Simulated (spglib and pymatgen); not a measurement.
Simulated powder pattern, Cu Kα, λ = 1.54184 Å (kinematic, ideal powder, no thermal factors, no anomalous dispersion; the 14 strongest lines at most, above 1 %, up to 2θ = 90°):

| 2θ (°) | I/Imax (%) |
|---|---|
| 20.47 | 16 |
| 26.16 | 60 |
| 29.06 | 19 |
| 29.10 | 50 |
| 32.59 | 100 |
| 32.63 | 26 |
| 38.79 | 13 |
| 44.85 | 14 |
| 44.91 | 19 |
| 46.81 | 21 |
| 49.21 | 21 |
| 51.56 | 18 |
| 53.83 | 16 |
| 74.06 | 18 |

Task: To which candidate does the pattern belong?
A) MnTl2GeTe4, I-42m (No. 121), a = b = 8.6174 Å, c = 6.9822 Å, α = β = γ = 90.00°
B) MnTl2SnTe4, I-42m (No. 121), a = b = 8.6794 Å, c = 7.1009 Å, α = β = γ = 90.00°
C) Tl2CdSnTe4, I-42m (No. 121), a = b = 8.6720 Å, c = 7.3018 Å, α = β = γ = 90.00°
D) MnCu2SnTe4, I-42m (No. 121), a = b = 6.1969 Å, c = 12.3831 Å, α = β = γ = 90.00°

Result: B, MnTl2SnTe4, I-42m (No. 121), a = b = 8.6794 Å, c = 7.1009 Å, α = β = γ = 90.00°

Other candidates: MnTl2GeTe4, DFT-relaxed, Materials Project mp-638590; Tl2CdSnTe4, DFT-relaxed, Materials Project mp-570076; MnCu2SnTe4, DFT-relaxed, Materials Project mp-1025532.

Coordinates from mp-569859 of the Materials Project (computed, not measured). Worked out with spglib and pymatgen to 0.01 Å.
